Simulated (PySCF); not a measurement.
Constitutional and geometric isomers with formula CH5B3. Gas-phase values, no solvent. One relaxed conformer stands for each flexible species; it need not be the lowest. Strings in code marks are SMILES.

Computed with PBE-D3(BJ)/def2-TZVP // CAM-B3LYP-D3(BJ)/def2-TZVP run with PySCF. Excitations are Tamm–Dancoff values on a coarser integration grid. The basis has no diffuse functions, so Rydberg states are missing or too high.

```csv
species,S1 oscillator strength,LUMO (eV),S1–T1 gap (TDA) (eV),HOMO–LUMO gap (eV),T1 excitation (TDA) (eV)
`B(BC)=B`,0.000,-4.91,-1.52,0.30,1.94
`BB1BC1`,0.007,-2.90,0.91,3.30,2.85
`BBB=C`,0.000,-3.08,0.99,3.00,2.38
```
